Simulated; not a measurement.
# Conductance against length: chain of 1 thiophene ring with direct metal-carbon ends, between Au (111) faces with adatoms, and longer members, part 4 of 4

Aim: the decay constant of the conductance with molecular length.

DFT PBE, plane waves, PAW; relaxation of a junction, electrodes held but for their tips (the session's first sound run).

So far, conductance of the junction (G₀): step 3 (the open system, 81 atoms, units 1) 0.301; step 6 (transmission, 88 atoms, units 2) 0.279.

### Step 8. Relaxation of the scattering region, 95 atoms, units 3

This step: DFT PBE, plane waves, PAW; relaxation of a junction, electrodes held but for their tips.

System of this step: chain of 3 thiophene rings with direct metal-carbon ends, between Au (111) faces with adatoms. The cell holds 95 atoms: 74 Au, 12 C, 3 S and 6 H. Cell: a = 8.825 Å, b = 8.825 Å, c = 35.497 Å, α = 90.0°, β = 90.0°, γ = 60.0°. Electrodes: Au (111) 3x3 face with an adatom; the apex atoms were set 14.217 Å apart; the free molecule is c1csc(-c2ccc(-c3cccs3)s2)c1. Regions: lower lead, 37 atoms (37 Au); bridge, 21 atoms (12 C, 3 S and 6 H); upper lead, 37 atoms (37 Au). The structure is stacked along c, and the current runs across the ab planes.

The bridge and the electrodes' tips relax, while 72 atoms stay at the lead's spacing, so that the ends still repeat as a lead.

input.yaml

```yaml
crystal:
  lattice:
    - [8.8246926292, 0.0, 0.0]
    - [4.4123463146, 7.6424079975, 0.0]
    - [0.0, 0.0, 35.4966547924]
  atoms:
    - { symbol: Au, position: [0.722222222, 0.722222222, 0.0] }
    - { symbol: Au, position: [0.722222222, 0.055555556, 0.0] }
    - { symbol: Au, position: [0.722222222, 0.388888889, 0.0] }
    - { symbol: Au, position: [0.055555556, 0.722222222, 0.0] }
    - { symbol: Au, position: [0.055555556, 0.055555556, 0.0] }
    - { symbol: Au, position: [0.055555556, 0.388888889, 0.0] }
    - { symbol: Au, position: [0.388888889, 0.722222222, 0.0] }
    - { symbol: Au, position: [0.388888889, 0.055555556, 0.0] }
    - { symbol: Au, position: [0.388888889, 0.388888889, 0.0] }
    - { symbol: Au, position: [0.833333333, 0.833333333, 0.067662069] }
    - { symbol: Au, position: [0.833333333, 0.166666667, 0.067662069] }
    - { symbol: Au, position: [0.833333333, 0.5, 0.067662069] }
    - { symbol: Au, position: [0.166666667, 0.833333333, 0.067662069] }
    - { symbol: Au, position: [0.166666667, 0.166666667, 0.067662069] }
    - { symbol: Au, position: [0.166666667, 0.5, 0.067662069] }
    - { symbol: Au, position: [0.5, 0.833333333, 0.067662069] }
    - { symbol: Au, position: [0.5, 0.166666667, 0.067662069] }
    - { symbol: Au, position: [0.5, 0.5, 0.067662069] }
    - { symbol: Au, position: [0.944444444, 0.944444444, 0.135324139] }
    - { symbol: Au, position: [0.944444444, 0.277777778, 0.135324139] }
    - { symbol: Au, position: [0.944444444, 0.611111111, 0.135324139] }
    - { symbol: Au, position: [0.277777778, 0.944444444, 0.135324139] }
    - { symbol: Au, position: [0.277777778, 0.277777778, 0.135324139] }
    - { symbol: Au, position: [0.277777778, 0.611111111, 0.135324139] }
    - { symbol: Au, position: [0.611111111, 0.944444444, 0.135324139] }
    - { symbol: Au, position: [0.611111111, 0.277777778, 0.135324139] }
    - { symbol: Au, position: [0.611111111, 0.611111111, 0.135324139] }
    - { symbol: Au, position: [0.055555556, 0.055555556, 0.202986208] }
    - { symbol: Au, position: [0.055555556, 0.388888889, 0.202986208] }
    - { symbol: Au, position: [0.055555556, 0.722222222, 0.202986208] }
[... 59 atom lines left out ...]
    - { symbol: Au, position: [0.944444444, 0.611111111, 0.932337931] }
    - { symbol: Au, position: [0.944444444, 0.944444444, 0.932337931] }
    - { symbol: Au, position: [0.944444444, 0.277777778, 0.932337931] }
    - { symbol: Au, position: [0.277777778, 0.611111111, 0.932337931] }
    - { symbol: Au, position: [0.277777778, 0.944444444, 0.932337931] }
    - { symbol: Au, position: [0.277777778, 0.277777778, 0.932337931] }
kpoints:
  mp_grid: { grid: [2, 2, 1] }
scf:
  occupations: { method: fermi_dirac, width: 0.1 }
hamiltonian:
  xc: pbe
relax:
  constraints:
    - { sites: [0, 1, 2, 3, 4, 5, 6, 7, 8, 9, 10, 11, 12, 13, 14, 15, 16, 17, 18, 19, 20, 21, 22, 23, 24, 25, 26, 27, 28, 29, 30, 31, 32, 33, 34, 35, 59, 60, 61, 62, 63, 64, 65, 66, 67, 68, 69, 70, 71, 72, 73, 74, 75, 76, 77, 78, 79, 80, 81, 82, 83, 84, 85, 86, 87, 88, 89, 90, 91, 92, 93, 94] }
  f_tol: 0.05
  max_steps: 35
```

Launch:

```bash
$ dft run input.yaml --threads 16 --pin off --max-ram 61440MiB --backend cuda --events-out ev --progress --plain --runs-dir out
```

Numbers of over 12 decimals in the logs are rounded to 6 here.

Output:

```text
[...]
SCF 1 converged in 9 iterations: F = -978851.130329 eV  dr2 = 3.54e-6
[...]
relax step   1: F+E_penalty+E_count = -978851.13032886 eV  Δ(F+E_penalty+E_count) = +0.000e0 eV  max|allowed force component| = 1.399e0 eV/Å  Δτ_max = 0.0000 Å  (9 SCF iters, dr2 threshold 6.25e-5 eV, accepted)
[...]
- { symbol: Au, position: [0.277777, 0.611113, 0.729352] }
    - { symbol: Au, position: [0.277777, 0.944446, 0.729352] }
    - { symbol: Au, position: [0.611110, 0.277779, 0.729352] }
    - { symbol: Au, position: [0.611110, 0.611113, 0.729352] }
    - { symbol: Au, position: [0.611110, 0.944446, 0.729352] }
    - { symbol: Au, position: [0.944444, 0.277779, 0.729352] }
[...]
- { symbol: Au, position: [0.944444, 0.277779, 0.932338] }
    - { symbol: Au, position: [0.277777, 0.611113, 0.932338] }
    - { symbol: Au, position: [0.277777, 0.944446, 0.932338] }
    - { symbol: Au, position: [0.277777, 0.277779, 0.932338] }
[key lines of the parts left out:]
SCF converged after 7 iterations
```

Wall time 9.9 s (1 × NVIDIA GB200 with 16 threads of Arm Neoverse V2, shared host); peak memory 1.9 GiB.

The steps of the relaxation:

```
step  energy less that of the first step (eV)  largest force component (eV/Å)
   1                                   0.0000                          1.3992
   2                                  -0.1175                          0.8166
   3                                  -0.1702                          0.1587
   4                                  -0.1721                          0.0714
   5                                  -0.1731                          0.0334
```

The atoms that moved most (Å):

```
atom      dx      dy      dz  length
 S52  -0.105  -0.018   0.012   0.107
 S42  -0.105   0.018  -0.012   0.107
 C51  -0.102  -0.006   0.032   0.107
 C38  -0.102   0.006  -0.032   0.107
 C39  -0.096  -0.002   0.022   0.098
 C50  -0.096   0.002  -0.022   0.098
 C48  -0.096  -0.005  -0.017   0.097
 C41  -0.096   0.005   0.017   0.097
```

The largest force component on a free atom ends at 0.033 eV/Å, under the limit of 0.05. The apex atoms end 14.25 Å apart, and their nearest bridge atoms lie at 2.01 Å (Au–C) and 2.01 Å (Au–C).

### Step 9. Summary of results

| Property | Result |
| --- | --- |
| conductance, chain of 1 thiophene ring with direct metal-carbon ends | 0.301 G₀ |
| thermopower, chain of 1 thiophene ring with direct metal-carbon ends | 16.0 μV/K |
| conductance, chain of 2 thiophene rings with direct metal-carbon ends | 0.279 G₀ |
| thermopower, chain of 2 thiophene rings with direct metal-carbon ends | 77.7 μV/K |

**Reading.** Semilocal functionals put a molecule's frontier levels too near the Fermi level, so conductances off resonance usually come out too high. The mesh of 4 × 4 points across the current is coarse: where the lead's channel count steps, T(E) can show bumps that belong to the mesh. Transport is coherent and elastic here: the atoms are frozen, so scattering by vibrations plays no part. Spin-orbit coupling is left out, which matters for the bands of heavy atoms. One term of the program's error estimate for a conductance, of a junction or of the perfect wire, reaches 47 % in this session.

[Logs are printed without paths, hosts, clocks, repeated set-up lines and the standing remarks that a program may print on its own settings, such as how far it seeks lower states.]

[Hosts, paths, dates, database ids (printed as entryN), source tags and the programs' standing remarks are cut or masked in the printed files.]
